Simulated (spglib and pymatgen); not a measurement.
**Pm$_{3}$Nd structure problem**

The cell below is in an arbitrary setting: basis, origin, orientation and order of atoms are not standard.

```
CELL_PARAMETERS angstrom
      0.00000    -5.18811    10.34271
      5.18811     0.00000   -10.34271
     -2.59406     2.59406     5.17136
ATOMIC_POSITIONS crystal
  Nd 0.63969 0.59052 0.50993
  Pm 0.38969 0.84052 0.00993
  Pm 0.88969 0.34052 0.00993
  Pm 0.13969 0.09052 0.50993
```

Problem. Reduce this cell to its standard setting and name the space group.

Solution. Tetragonal, point group 4/mmm, Pearson symbol tI8; the primitive cell holds 4 atoms. Sites, in one of the equivalent choices of origin:

Space group I4/mmm (No. 139); a = b = 5.188 Å, c = 10.343 Å, α = β = γ = 90.00°

| atom | site | symmetry | x | y | z |
|---|---|---|---|---|---|
| Pm | 4d | -4m2 | 0.0000 | 0.5000 | 0.2500 |
| Pm | 2b | 4/mmm | 0.0000 | 0.0000 | 0.5000 |
| Nd | 2a | 4/mmm | 0.0000 | 0.0000 | 0.0000 |

Structure: Materials Project mp-1186523, relaxed with DFT. By spglib and pymatgen, symprec 0.01 Å.
